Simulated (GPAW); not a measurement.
# 1T-GeClI monolayer: work function by functional and basis, part 2 of 2

Aim: the work function of both faces of 1T-GeClI monolayer, and its spread over functionals and bases. Where a layer proves gapped, the work function hangs on where the smearing puts the Fermi level, and the band edges take its place.

GPAW 26.7.0; GPAW, PAW setups; layer in a repeated cell with vacuum, relaxation of atoms and in-plane cell (the session's first sound run).

So far, upper work function (eV): step 3 (plane waves, PBE) 5.32; step 4 (LDA) 5.64; step 5 (GPAW, PAW setups) 5.47; step 6 (revPBE) 5.16; step 7 (RPBE) 5.16.

**8. Self-consistent run: xc = "vdW-DF2"**

Level of this step: GPAW, PAW setups; slab in vacuum (GPAW).

The same geometry under vdW-DF2, to see how far the functional moves the levels against the vacuum (the van der Waals functionals take revPBE setups).

Input file run.py:

```python
import json
import numpy as np
from ase import Atoms
from gpaw import GPAW, PW

slab = Atoms(
    ['I', 'Ge', 'Cl'],
    positions=[
        [2.06129, 1.19009, 8.00000],
        [0.00000, -0.00000, 9.83776],
        [0.00000, 2.38016, 11.17703]],
    cell=[[4.12257, 0.0, 0.0], [-2.06129, 3.57025, 0.0], [0.0, 0.0, 19.177]],
    pbc=[True, True, False])

slab.calc = GPAW(mode=PW(400), xc='vdW-DF2', kpts={'size': (9, 9, 1), 'gamma': True},
                 occupations={'name': 'fermi-dirac', 'width': 0.05}, nbands='200%',
                 convergence={'density': 1e-05}, maxiter=200,
                 poissonsolver={'dipolelayer': 'xy'},
                 symmetry={'tolerance': 1e-3}, txt='slab.txt')
result = {}
energy = slab.get_potential_energy()
fermi = slab.calc.get_fermi_level()
v = slab.calc.get_electrostatic_potential().mean((0, 1)) - fermi
n = slab.calc.get_pseudo_density().mean((0, 1))
L = slab.cell[2, 2]
z = np.arange(len(v)) * L / len(v)
low, high = slab.positions[:, 2].min(), slab.positions[:, 2].max()
below, above = np.interp([low - 5.8, high + 5.8], z, v)
slopes = [np.interp(x, z, np.gradient(v, z)) for x in (low - 5.8, high + 5.8)]
eps = np.array([[slab.calc.get_eigenvalues(k, s) for k in range(len(slab.calc.get_ibz_k_points()))]
                for s in range(slab.calc.get_number_of_spins())]) - fermi
top, bottom = eps[eps < 0].max(), eps[eps > 0].min()
dipole = slab.get_dipole_moment()[2]
print(f'energy {energy:.4f} eV, Fermi level {fermi:.4f} eV, dipole {dipole:.5f} e A')
print(f'potential 5.8 A off the faces, from the Fermi level: lower {below:.4f} eV, upper {above:.4f} eV')
print(f'slope of the potential there: lower {slopes[0]:.5f}, upper {slopes[1]:.5f} eV/A')
print(f'nearest levels on the mesh: {top:.4f} and {bottom:.4f} eV')
print('magnetic moment', round(slab.get_magnetic_moment(), 3))
result.update(energy=energy, fermi=fermi, dipole=dipole, below=below, above=above, slopes=slopes, edges=[top, bottom],
              z=z.tolist(), v=v.tolist(), n=n.tolist(), positions=slab.positions.tolist(),
              forces=slab.get_forces(apply_constraint=False).tolist(), moments=slab.get_magnetic_moments().tolist())
json.dump(result, open('result.json', 'w'))
```

The run is started by

```
OMP_NUM_THREADS=1 OPENBLAS_NUM_THREADS=1 python run.py
```

Output:

```text
energy -206.3898 eV, Fermi level -2.7580 eV, dipole -0.05622 e A
potential 5.8 A off the faces, from the Fermi level: lower 5.4146 eV, upper 6.1144 eV
slope of the potential there: lower -0.00019, upper 0.00013 eV/A
nearest levels on the mesh: -1.2205 and 1.0739 eV
magnetic moment 0.0
```

It took 26 s on 1 thread of Arm Neoverse V2, shared host; peak memory 0.42 GiB.

Numbers from this step:

| Item | Value |
| --- | --- |
| dipole along the normal | -0.05622 e·Å |
| levels nearest the Fermi level on the mesh | -1.221, 1.074 eV from the Fermi level |
| upper work function | 6.114 eV |
| lower work function | 5.415 eV |
| upper ionisation energy | 7.335 eV |

The electrostatic potential energy of an electron (without an applied field's), less the Fermi level, planar mean by z:

```csv
z (Å),"electrostatic potential energy of an electron (without an applied field's), less the Fermi level, planar mean (eV)"
0.0,5.76
0.5,5.41
1.0,5.41
1.5,5.41
2.0,5.41
2.5,5.41
3.0,5.41
3.5,5.41
4.0,5.41
4.5,5.41
5.0,5.40
5.5,5.37
6.0,5.24
6.5,4.69
7.0,2.46
7.5,-5.27
8.0,-14.6
8.5,-6.41
9.0,-1.35
9.5,-6.01
10.0,-8.61
10.5,-2.95
11.0,-8.11
11.5,-3.56
12.0,3.95
12.5,5.68
13.0,6.03
13.5,6.09
14.0,6.11
14.5,6.11
15.0,6.11
15.5,6.11
16.0,6.11
16.5,6.11
17.0,6.11
17.5,6.11
18.0,6.11
18.5,6.11
19.0,5.94
```

The highest filled level lies 1.22 eV under the Fermi level, so the ionisation energy from the upper face is 6.114 + 1.22 = 7.335 eV, against 6.920 eV in the base run.

**9. Real-space grid: mode = "fd"**

A real-space grid is a second complete basis, so it checks the plane-wave result.

Edit run.py of step 8 so:

```diff
@@ -3,3 +3,3 @@
 from ase import Atoms
-from gpaw import GPAW, PW
+from gpaw import GPAW
 
@@ -14,3 +14,3 @@
 
-slab.calc = GPAW(mode=PW(400), xc='vdW-DF2', kpts={'size': (9, 9, 1), 'gamma': True},
+slab.calc = GPAW(mode='fd', h=0.18, xc='PBE', kpts={'size': (9, 9, 1), 'gamma': True},
                  occupations={'name': 'fermi-dirac', 'width': 0.05}, nbands='200%',
```

Output:

```text
energy -9.4277 eV, Fermi level -4.9971 eV, dipole -0.05592 e A
potential 5.8 A off the faces, from the Fermi level: lower 4.6533 eV, upper 5.3408 eV
slope of the potential there: lower -0.00000, upper 0.00000 eV/A
nearest levels on the mesh: -1.5781 and 1.0188 eV
magnetic moment 0.0
```

It took 57 s on 1 thread; peak memory 0.45 GiB.

This step gave:

```yaml
dipole_along_the_normal: -0.05592 e·Å
levels_nearest_the_fermi_level_on_the_mesh: -1.578, 1.019 eV from the Fermi level
upper_work_function: 5.341 eV
lower_work_function: 4.653 eV
upper_ionisation_energy: 6.919 eV
```

The highest filled level lies 1.58 eV under the Fermi level, so the ionisation energy from the upper face is 5.341 + 1.58 = 6.919 eV, against 6.920 eV in the base run.

**10. Atomic orbitals: mode = "lcao"**

Atom-centred orbitals end a few angstrom from the surface, which tests how much the density's tail matters.

Edit run.py of step 9 so:

```diff
@@ -14,4 +14,4 @@
 
-slab.calc = GPAW(mode='fd', h=0.18, xc='PBE', kpts={'size': (9, 9, 1), 'gamma': True},
-                 occupations={'name': 'fermi-dirac', 'width': 0.05}, nbands='200%',
+slab.calc = GPAW(mode='lcao', basis='dzp', h=0.18, xc='PBE', kpts={'size': (9, 9, 1), 'gamma': True},
+                 occupations={'name': 'fermi-dirac', 'width': 0.05}, nbands='120%',
                  convergence={'density': 1e-05}, maxiter=200,
```

Output:

```text
energy -8.7527 eV, Fermi level -4.7146 eV, dipole -0.05625 e A
potential 5.8 A off the faces, from the Fermi level: lower 4.3688 eV, upper 5.0604 eV
slope of the potential there: lower 0.00000, upper 0.00000 eV/A
nearest levels on the mesh: -1.6636 and 0.9827 eV
magnetic moment 0.0
```

It took 15 s on 1 thread; peak memory 0.28 GiB.

Numbers from this step:

```
dipole along the normal                    : -0.05625 e·Å
levels nearest the Fermi level on the mesh : -1.664, 0.9827 eV from the Fermi level
upper work function                        : 5.060 eV
lower work function                        : 4.369 eV
upper ionisation energy                    : 6.724 eV
```

Table of electrostatic potential energy of an electron (without an applied field's), less the Fermi level, planar mean by z:

```csv
z (Å),"electrostatic potential energy of an electron (without an applied field's), less the Fermi level, planar mean (eV)"
0.0,4.71
0.5,4.37
1.0,4.37
1.5,4.37
2.0,4.37
2.5,4.37
3.0,4.37
3.5,4.37
4.0,4.37
4.5,4.37
5.0,4.37
5.5,4.36
6.0,4.30
6.5,3.89
7.0,1.82
7.5,-5.84
8.0,-15.2
8.5,-7.00
9.0,-1.94
9.5,-6.59
10.0,-9.17
10.5,-3.55
11.0,-8.83
11.5,-4.26
12.0,3.22
12.5,4.80
13.0,5.04
13.5,5.06
14.0,5.06
14.5,5.06
15.0,5.06
15.5,5.06
16.0,5.06
16.5,5.06
17.0,5.06
17.5,5.06
18.0,5.06
18.5,5.06
19.0,5.06
```

The highest filled level lies 1.66 eV under the Fermi level, so the ionisation energy from the upper face is 5.060 + 1.66 = 6.724 eV, against 6.920 eV in the base run.

**11. The ladder**

Times are for 1 thread of Arm Neoverse V2, shared host. The series side by side:

```csv
no.,run,upper ionisation energy (eV),time,memory (GiB)
1,pw,6.920,15 s,0.22
2,LDA,7.161,15 s,0.22
3,optPBE vdW,7.132,25 s,0.41
4,revPBE,6.824,16 s,0.23
5,RPBE,6.828,17 s,0.23
6,vdW DF2,7.335,26 s,0.42
7,fd,6.919,57 s,0.45
8,lcao,6.724,15 s,0.28
```

**12. Side by side**

Results and costs are gathered.

This step: comparison of work functions, dipole and cost (GPAW 26.7.0).

Ladder, by row:

```csv
step,code,"work function, upper (eV)","work function, lower (eV)",dipole (e Å),wall time (s),peak memory (GiB),threads
pw,GPAW,5.318,4.63,-0.05523,15.49,0.22,1
LDA,GPAW,5.643,4.966,-0.05434,14.69,0.22,1
optPBE-vdW,GPAW,5.47,4.79,-0.05458,24.61,0.41,1
revPBE,GPAW,5.164,4.479,-0.05502,16.16,0.23,1
RPBE,GPAW,5.165,4.475,-0.05538,16.97,0.23,1
vdW-DF2,GPAW,6.114,5.415,-0.05622,25.87,0.42,1
fd,GPAW,5.341,4.653,-0.05592,56.98,0.45,1
lcao,GPAW,5.06,4.369,-0.05625,15.21,0.28,1
```

**13. What came out**

| Quantity | Value |
| --- | --- |
| work function, upper and lower face (Fermi level placed in the gap by the smearing) | 5.318 and 4.630 eV |
| ionisation energy from the upper face (highest filled level on the mesh) | 6.92 eV |
| electron affinity from the upper face (lowest empty Kohn-Sham level on the mesh) | 4.32 eV |
| dipole along the normal | -0.0552 e Å |

With plane waves and PBE the ionisation energy from the upper face is 6.92 eV and the Kohn-Sham electron affinity 4.32 eV. The two faces differ by 0.69 eV, the step that the slab's dipole makes (e p/(ε0 A) gives 0.68 eV), so the dipole layer is needed. The levels nearest the Fermi level on the mesh lie 2.60 eV apart, so the slab is gapped there: the smearing puts the Fermi level inside the gap, and from either face the ionisation energy is the work function plus 1.6 eV. Both are Kohn-Sham levels on the mesh, and semilocal gaps are too small, so the affinity tends to come out too large and the ionisation energy too small. Work functions of a gapped slab move with the place of the Fermi level in the gap; over the runs without a planted fault the highest filled level on the mesh lies 6.72 (lcao) to 7.33 eV (vdW-DF2) under the upper vacuum level. The starting lattice was a guess from atomic radii; the relaxation moved it by 12 %. With elements this heavy, spin-orbit coupling can move band edges by tenths of an eV. The relaxation of atoms and cell ran in a fully periodic cell without the dipole layer, so the atoms of this polar layer felt a small spurious field. The layer's cell and atoms come from the relaxation; spin-orbit coupling and temperature are left out.

[Logs are printed without paths, hosts, clocks, repeated set-up lines and the standing remarks that a program may print on its own settings, such as how far it seeks lower states.]

[Hosts, paths, dates, database ids (printed as entryN), source tags and the programs' standing remarks are cut or masked in the printed files.]
